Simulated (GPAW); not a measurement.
GPAW run on MnS (R3m, 4 atoms in the cell): self-consistent single point.

Level of theory: PBE, GPAW PAW datasets PBE (gpaw-data 1.0.1) (plane waves; GPAW 25.7.0).

```
MnS
1.0
    5.24610     2.62305     2.62305
    2.62305     5.24610     2.62305
    2.62305     2.62305     5.24610
Mn S
2 2
Direct
  0.00275   0.00275   0.00275
  0.50000   0.50000   0.50000
  0.25000   0.25000   0.25000
  0.75000   0.75000   0.75000
```
Moments meant for the start (each program seeds them in its own way; μB, in the order of the atoms Mn Mn S S): 5.0 -5.0 0.0 0.0.

Reference input (self-consistent single point, DFT PBE, plane waves, GPAW PAW datasets PBE (gpaw-data 1.0.1)): spinpol = true; mode = pw; ecut = 800 eV; xc = PBE; kpts = 3 3 3; mesh shift (steps) = 0 0 0; occupations.name = fermi-dirac; occupations.width = 0.02 eV; nbands = -6; convergence.bands = -4; symmetry.symmorphic = false; symmetry.tolerance = 0.0005. This run's input differs from it in these lines:

```diff
@@ -18,2 +18,3 @@
             mode=PW(800),
+            h=0.25,
             xc='PBE',
```

The program printed (abridged):

```
Input parameters:
  convergence: {bands: -4}
  h: 0.25
  kpts: [3 3 3]
  maxiter: 100
  mode: {ecut: 800.0,
         name: pw}
  nbands: -6
  occupations: {fixmagmom: False,
                name: fermi-dirac,
                width: 0.02}
  spinpol: True
  symmetry: {symmorphic: False,
             tolerance: 0.0005}
  xc: PBE

species:
  Mn:
    name: Manganese
    Z: 25.0
    valence: 15
    core: 10
    charge: 0.0
    file: Mn.PBE.gz

    # Using partial waves for Mn as LCAO basis

  S:
    name: Sulfur
    Z: 16.0
    valence: 6
    core: 10
    charge: 0.0
    file: S.PBE.gz

    # Using partial waves for S as LCAO basis

Reference energy: -84743.415941  # eV

Spin-polarized calculation.
Initial magnetic moment: 0.000000

Convergence criteria:
 Maximum [total energy] change in last 3 cyles: 0.0005 eV / valence electron
 Maximum integral of absolute [dens]ity change: 0.0001 electrons / valence electron
 Maximum integral of absolute [eigenst]ate change: 4e-08 eV^2 / valence electron
 Maximum number of scf [iter]ations: 100

Symmetries present (total): 6
Symmetries with fractional translations: 0
27 k-points: 3 x 3 x 3 Monkhorst-Pack grid
6 k-points in the irreducible part of the Brillouin zone
       k-points in crystal coordinates                weights
   0:     0.00000000    0.00000000    0.00000000          1/27
   1:     0.33333333    0.00000000   -0.33333333          6/27
   2:     0.33333333    0.00000000    0.00000000          6/27
   3:     0.33333333    0.33333333   -0.33333333          6/27
   4:     0.33333333    0.33333333    0.00000000          6/27
   5:     0.33333333    0.33333333    0.33333333          2/27

Traceback (most recent call last):
   [... frames left out ...]
AssertionError
```

The program stopped before any SCF iteration. 

The starting cell has typed, rounded lattice constants, without a prior relaxation at this level. Its lattice was rescaled by up to half a per cent. One atom was moved a little off its site on purpose.
